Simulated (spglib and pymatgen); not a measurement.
A powder of Ba2Fe2S2OF2 is tetragonal.

Simulated powder pattern, Mo Kα, λ = 0.71073 Å (kinematic, ideal powder, no thermal factors, no anomalous dispersion; the 18 strongest lines at most, above 1 %, up to 2θ = 45°):

| 2θ (°) | I/Imax (%) |
|---|---|
| 9.95 | 20 |
| 11.60 | 100 |
| 12.60 | 30 |
| 13.78 | 20 |
| 14.33 | 46 |
| 14.41 | 27 |
| 16.15 | 74 |
| 17.67 | 23 |
| 19.53 | 56 |
| 21.35 | 24 |
| 21.81 | 28 |
| 22.77 | 35 |
| 23.31 | 24 |
| 24.31 | 20 |
| 27.76 | 19 |
| 29.09 | 20 |
| 32.21 | 23 |
| 32.28 | 18 |

Problem. Index the lines and give the lattice centring and cell parameters.

Solution. Centring I, a = b = 4.1901 Å, c = 19.4266 Å, α = β = γ = 90.00°. Lines: 9.95° (101), 11.60° (103), 12.60° (006), 13.78° (110), 14.33° (105), 14.41° (112), 16.15° (114), 17.67° (107), 19.53° (200), 21.35° (109), 21.81° (118), 22.77° (213), 23.31° (206), 24.31° (215), 27.76° (220), 29.09° (219), 32.21° (2 0 12), 32.28° (314). The structure behind the pattern has space group I4/mmm (No. 139); the lines alone need not fix it.

The structure is the DFT-relaxed one (GGA, GGA+U or r2SCAN) of Materials Project entry mp-551403. Analysis: spglib and pymatgen, 0.01 Å.
